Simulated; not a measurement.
A run for the program: R-CCSD(T)/aug-cc-pV(D+d)Z on CH2O2 (SMILES O=CO) with ghost functions, monomers drawn apart or pushed together. Files ending in .json are basis or fitting sets from the Basis Set Exchange.

Input for the program:
```yaml
crystal:
  periodic: [false, false, false]
  atoms:
    - {symbol: O, position_ang: [-0.75790218, -0.74618789, 4.09678801]}
    - {symbol: C, position_ang: [-0.05002515, 0.01437379, 4.70089308]}
    - {symbol: O, position_ang: [0.82319657, 0.86347782, 4.15590645]}
    - {symbol: H, position_ang: [-0.03320778, 0.10661456, 5.79520949]}
    - {symbol: H, position_ang: [0.78554925, 0.75801580, 3.17853372]}
basis:
  gaussian:
    orbitals: aug-cc-pV_D+d_Z.json
    ghost_atoms:
      - {symbol: P, position_ang: [0.11271033, -0.09738755, 0.65611583]}
      - {symbol: H, position_ang: [0.18997398, -1.50760289, 0.67273164]}
      - {symbol: H, position_ang: [-1.29628603, -0.04425188, 0.57333570]}
      - {symbol: H, position_ang: [0.33793871, 0.03680082, -0.73598400]}
magnetization: {spin_polarized: false}
correlation: {method: ccsd_t, electrons: outside_noble_gas}
scf: {lower_state_search: off}
```

Program output:

```
WARN dft: RAYON_NUM_THREADS=1 ignored (pool sized by the plan → 1); use --threads N
Functional definition: HF
these checks for a lower state are left out or cut short: stability, starts, cluster_reference, orbital_swaps, neighbouring_geometries, increment
integrals: 0.35 GiB planned
1273 factors; integrals over basis functions are off by at most 1.2e-3 eV
mean field: 0.32 GiB planned
mean field evaluation 1: about -5134.4437 eV, gradient 3.9e1 eV
mean field evaluation 2: about -5134.4453 eV, gradient 3.9e1 eV
mean field evaluation 4: about -5137.3802 eV, gradient 3.4e0 eV
mean field evaluation 8: about -5137.4243 eV, gradient 4.2e-1 eV
mean field -5137.42593125 eV, -188.7969207012 hartree, gradient 2.9e-6 eV, S^2 0.000000; 0 other end points of the search recorded, 0 dependent functions left out
3 core orbitals not correlated
reference -5137.42593125 eV, -188.7969207012 hartree; 9, 9 occupied and 134, 134 virtual orbitals, 1273 factors
second order -14.40194078 eV of doubles, -0.00000000 eV of singles
coupled cluster: 1.03 GiB planned
cycle   1  -14.18469468 eV  change    2.2e-1 eV  update   1.0e-1
cycle   2  -14.58729231 eV  change   -4.0e-1 eV  update   3.1e-2
cycle   3  -14.69711672 eV  change   -1.1e-1 eV  update   1.7e-2
cycle   4  -14.68677518 eV  change    1.0e-2 eV  update   4.0e-3
cycle   5  -14.68446070 eV  change    2.3e-3 eV  update   1.7e-3
cycle   6  -14.68524965 eV  change   -7.9e-4 eV  update   5.2e-4
cycle   7  -14.68511084 eV  change    1.4e-4 eV  update   2.0e-4
cycle   8  -14.68496427 eV  change    1.5e-4 eV  update   7.1e-5
cycle   9  -14.68497248 eV  change   -8.2e-6 eV  update   2.9e-5
cycle  10  -14.68498732 eV  change   -1.5e-5 eV  update   1.2e-5
perturbative correction -0.51925792 eV, -0.0190823765 hartree
Total energy: -5152.63017649 eV, -189.3556664077 hartree
Checks for a lower state left out: stability, starts, cluster_reference, orbital_swaps, neighbouring_geometries, increment
```

The calculation finished and met its thresholds.

Cost: about 21 core-seconds (a rough figure).
